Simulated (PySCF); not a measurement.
Ligands exchanged one at a time, Ga N(CH3)2-I. Isolated molecules, 0 K electronic values unless said otherwise. One relaxed conformer stands for each flexible species; it need not be the lowest. Strings in code marks are SMILES.

The T1 excitation (TDA) from two functionals at the same geometries (PBE0-D3(BJ)/def2-SVP), both in PySCF: PBE-D3(BJ)/def2-TZVP and PBE0-D3(BJ)/def2-TZVP. Excitations are Tamm–Dancoff values on a coarser integration grid. The basis has no diffuse functions, so Rydberg states are missing or too high.

| species | PBE-D3(BJ)/def2-TZVP (eV) |
|---|---|
| 0 of 3 N(CH3)2 replaced by I (`C[N](C)[Ga]([N](C)C)[N](C)C`) | 3.89 |
| 1 of 3 N(CH3)2 replaced by I (`C[N](C)[Ga]([I])[N](C)C` (C–N–Ga–I torsion -16°, I–Ga–N–C torsion 161°)) | 3.32 |
| 2 of 3 N(CH3)2 replaced by I (`C[N](C)[Ga]([I])[I]` (C–N–Ga–I torsion 0°)) | 2.99 |
| 3 of 3 N(CH3)2 replaced by I (`[I][Ga]([I])[I]`) | 3.20 |

Problem. What does PBE0-D3(BJ)/def2-TZVP give for each?

Solution. 
- 0 of 3 N(CH3)2 replaced by I (`C[N](C)[Ga]([N](C)C)[N](C)C`): 4.57
- 1 of 3 N(CH3)2 replaced by I (`C[N](C)[Ga]([I])[N](C)C` (C–N–Ga–I torsion -16°, I–Ga–N–C torsion 161°)): 4.01
- 2 of 3 N(CH3)2 replaced by I (`C[N](C)[Ga]([I])[I]` (C–N–Ga–I torsion 0°)): 3.67
- 3 of 3 N(CH3)2 replaced by I (`[I][Ga]([I])[I]`): 3.74
Over these rows, drawn at random from the members with no instability flagged (it was tested for open shells, ions and some series alone), PBE minus PBE0-D3(BJ): mean -0.65 eV, from -0.69 eV to -0.54 eV.
